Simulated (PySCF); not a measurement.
C₂H₅BFNO, SMILES [C@@H]1(COB1N)F.

Geometry optimised at PBE-D3(BJ)/def2-SVP. The structure was generated by enumeration; whether it is a known compound was not checked. One conformer was computed; it need not be the lowest.

These are PBE-D3(BJ)/def2-SVP run with PySCF 2.14.0 values and carry that method's errors.

No scaling factor is applied to the harmonic values.

Computed harmonic wavenumbers and intensities:
```tsv
mode	ν (cm⁻¹)	IR (km/mol)	moving atoms (share of kinetic energy)
1	118	9.1	O 37 %, H 23 %, C 19 %, F 11 %, N 9 %
2	174	4.1	F 44 %, N 25 %, H 14 %
3	301	0.9	H 33 %, B 20 %, C 17 %, N 11 %, O 11 %, F 8 %
4	391	169.1	H 82 %, N 18 %
5	402	9.2	H 31 %, C 30 %, F 22 %
6	517	4.4	H 85 %
7	589	11.8	B 39 %, O 17 %, F 15 %, H 14 %, C 11 %
8	618	2.2	N 32 %, H 20 %, B 19 %, C 18 %, O 11 %
9	762	2.8	C 35 %, H 34 %, B 13 %, F 9 %
10	831	4.7	H 50 %, O 22 %, N 19 %
11	871	11.7	H 44 %, C 35 %, O 11 %
12	964	86.9	C 48 %, O 39 %, H 11 %
13	1014	15.5	C 66 %, H 27 %
14	1098	71.5	C 40 %, H 31 %, F 17 %
15	1119	9.8	H 63 %, C 29 %
16	1146	19.4	H 77 %, C 15 %
17	1164	50.2	H 37 %, B 36 %, C 15 %, O 9 %
18	1270	23.9	H 74 %, C 13 %
19	1345	12.4	H 48 %, C 29 %, B 15 %
20	1413	39.0	H 75 %, B 18 %
21	1450	14.9	H 77 %, B 15 %
22	1574	327.0	B 39 %, H 32 %, N 25 %
23	2964	54.6	H 95 %
24	2987	22.0	H 92 %
25	3034	30.3	H 90 %, C 10 %
26	3529	43.8	H 96 %
27	3640	44.8	H 91 %, N 9 %
```
